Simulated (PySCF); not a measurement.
Gas-phase reaction: SiN + 5 NH3 → H3SiNH2 + 5 NH2

Computed with PySCF (xtb for GFN2) and rigid-rotor harmonic-oscillator thermochemistry at 1 bar. † marks an energy on the PBE0/def2-TZVP geometry and frequencies; other levels use their own. Open shells (unrestricted): SiN (multiplicity 2), NH2 (multiplicity 2); the rest are closed-shell singlets. GFN2 has no spin-polarisation term. B3LYP is the form with VWN-RPA correlation. H3SiNH2: computed as isolated molecules; such fragments, hydroxides, amides, oligomers or adducts are transient or little studied in the gas. The harmonic model lacks anharmonicity and excited electronic states, which grow with temperature; levels with a mode under 35 cm⁻¹ are left out. Internal rotation in H3SiNH2 is treated as a harmonic vibration of one conformer, which makes the entropy rough.

ΔH° and ΔS° at 298 K: B3LYP/def2-TZVP† 572 kJ, 59 J/K; GFN2-xTB 999 kJ, 56 J/K; M06-2X/def2-TZVP† 610 kJ, 59 J/K; PBE/def2-TZVP† 639 kJ, 59 J/K.

Problem. With the heat capacities included, give log10 K (1 bar) at 800, 1000, 1400, 2000, 2500 K from B3LYP/def2-TZVP†, GFN2-xTB, M06-2X/def2-TZVP†, PBE/def2-TZVP†.

Solution. 
| T (K) | B3LYP/def2-TZVP† | GFN2-xTB | M06-2X/def2-TZVP† | PBE/def2-TZVP† |
|---|---|---|---|---|
| 800 | -33.7 | -61.6 | -36.2 | -38.1 |
| 1000 | -26.0 | -48.3 | -28.0 | -29.6 |
| 1400 | -17.2 | -33.0 | -18.6 | -19.7 |
| 2000 | -10.4 | -21.4 | -11.4 | -12.2 |
| 2500 | -7.3 | -16.0 | -8.1 | -8.7 |
